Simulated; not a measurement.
A self-consistent single point of PdIn (P4mm, 2 atoms in the cell) with the unnamed code.

Method of the run: PBE (plane waves, PAW; the unnamed code).

```
CELL_PARAMETERS angstrom
      3.25975     0.00000     0.00000
      0.00000     3.25975     0.00000
      0.00000     0.00000     3.25975
ATOMIC_POSITIONS crystal
  In 0.50000 0.50000 0.51534
  Pd 0.00000 0.00000 0.00000
```

Reference input (self-consistent single point, DFT, PBE, plane waves, default PAW files): basis.ecutwfc = 420 eV; kpoints.mp_grid.grid = 10 10 10; hamiltonian.xc = pbe; hamiltonian.pseudopotentials = {kind: paw} (the program's default PAW files); scf.occupations.method = gaussian; scf.occupations.width = 0.1 eV. This run's input differs from it in these lines:

Input for the unnamed code:
```diff
@@ -12,3 +12,3 @@
 kpoints:
-  mp_grid: { grid: [10, 10, 10] }
+  mp_grid: { grid: [24, 24, 24], shift: [0.5, 0.5, 0.5] }
 hamiltonian:
```

Log, with long lists cut:

```
SCF iter   1: F=—  HF=-12571.644333 eV  |F-HF|=—  |Δ(HF+E_count)|=         —  Δρ=1.77e-3  dr2=1.04e-3  ethr=1.77e-3  ⟨swp⟩=5.8  Hψ=83669  notcnv=0
all-band conjugate gradients solve this SCF's bands
preconditioner: auto → none
SCF iter   2: F=—  HF=-12571.644809 eV  |F-HF|=—  |Δ(HF+E_count)|=   4.75e-4  Δρ=1.16e-3  dr2=5.42e-4  ethr=3.34e-6  ⟨swp⟩=2.6  Hψ=35857  notcnv=0
SCF iter   3: F=—  HF=-12571.644749 eV  |F-HF|=—  |Δ(HF+E_count)|=   5.99e-5  Δρ=2.51e-4  dr2=1.11e-5  ethr=1.75e-6  ⟨swp⟩=2.0  Hψ=23206  notcnv=0
SCF iter   4: F=—  HF=-12571.644753 eV  |F-HF|=—  |Δ(HF+E_count)|=   4.47e-6  Δρ=5.37e-5  dr2=9.37e-7  ethr=3.59e-8  ⟨swp⟩=2.1  Hψ=32795  notcnv=0
iter 5 did not close the SCF: its close was put off for the readings that it lacked (scf_convergence_deferred on its scf_iter line)
SCF iter   5: F=-12571.644753 eV  HF=-12571.644753 eV  |F-HF|=2.05e-9  |Δ(HF+E_count)|=   1.77e-7  Δρ=7.45e-6  dr2=1.27e-8  ethr=3.02e-9  ⟨swp⟩=2.0  Hψ=23427  notcnv=0
SCF iter   6: F=-12571.644753 eV  HF=-12571.644753 eV  |F-HF|=3.33e-9  |Δ(HF+E_count)|=   6.20e-9  Δρ=3.43e-6  dr2=4.64e-9  ethr=4.09e-11  ⟨swp⟩=3.1  Hψ=71204  notcnv=0
SCF 1 converged in 6 iterations: F = -12571.644753 eV  dr2 = 4.64e-9
Free energy (F): -12571.644753 eV
Internal energy: -12571.641564 eV  (E = F + TS)
E sigma→0 (E₀):  -12571.643158 eV
Entropy (-TS):   -0.003190 eV (-1.595 meV/atom)
Fermi energy:    17.044787 eV
--- Forces (eV/Å), atoms counted from 1 ---
  atom   1  In     0.00000000     0.00000000    -0.22143498
  atom   2  Pd     0.00000000     0.00000000     0.22155175
--- Stress (GPa, compression-positive) ---
        5.347356       0.000000       0.000000
        0.000000       5.347356       0.000000
        0.000000       0.000000       5.239454
  P = ⅓ Tr σ = 5.3114 GPa (53.114 kbar)
  The stress holds the Pulay correction. Without it, at fixed plane waves, as pw.x and ABINIT print it: P = 5.2298 GPa
```

The run converged in 6 iterations. Against the reference run the free energy stays essentially unchanged (within 1 meV/atom), the pressure goes from 5.53 to 5.31 GPa and the largest force stays at 0.222 eV/Å.

The starting cell has typed, rounded lattice constants, without a prior relaxation at this level. Its lattice was rescaled by up to half a per cent. One atom was moved a little off its site on purpose. Spin polarisation is off. The unnamed code's pressure includes its estimate of the finite-basis (Pulay) stress.

Cost on one core of a shared machine: roughly 60 s.
